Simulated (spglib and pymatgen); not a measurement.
Li$_{3}$Fe(NiO$_{3}$)$_{2}$ in C2/m

Space group C2/m (No. 12); a = 13.050 Å, b = 2.915 Å, c = 5.865 Å, α = γ = 90.00°, β = 103.85°

```csv
atom,site,symmetry,x,y,z
Li,2d,2/m,0.0000,0.5000,0.5000
Li,4i,m,0.1683,0.0000,0.8283
Fe,2b,2/m,0.0000,0.5000,0.0000
Ni,4i,m,0.1661,0.0000,0.3344
O,4i,m,0.1619,0.5000,0.1003
O,4i,m,0.0007,0.0000,0.2369
O,4i,m,0.3292,0.0000,0.4347
```

**Question.** Expand the sites to the full conventional cell.

**Answer.** 24 atoms, in fractional coordinates:

```csv
atom,x,y,z
Li,0.0000,0.5000,0.5000
Li,0.5000,0.0000,0.5000
Li,0.1683,0.0000,0.8283
Li,0.3317,0.5000,0.1717
Li,0.6683,0.5000,0.8283
Li,0.8317,0.0000,0.1717
Fe,0.0000,0.5000,0.0000
Fe,0.5000,0.0000,0.0000
Ni,0.1661,0.0000,0.3344
Ni,0.3339,0.5000,0.6656
Ni,0.6661,0.5000,0.3344
Ni,0.8339,0.0000,0.6656
O,0.1619,0.5000,0.1003
O,0.3381,0.0000,0.8997
O,0.6619,0.0000,0.1003
O,0.8381,0.5000,0.8997
O,0.0007,0.0000,0.2369
O,0.4993,0.5000,0.7631
O,0.5007,0.5000,0.2369
O,0.9993,0.0000,0.7631
O,0.1708,0.5000,0.5653
O,0.3292,0.0000,0.4347
O,0.6708,0.0000,0.5653
O,0.8292,0.5000,0.4347
```

Structure: Materials Project mp-773709, relaxed with DFT. Worked out with spglib and pymatgen to 0.01 Å.
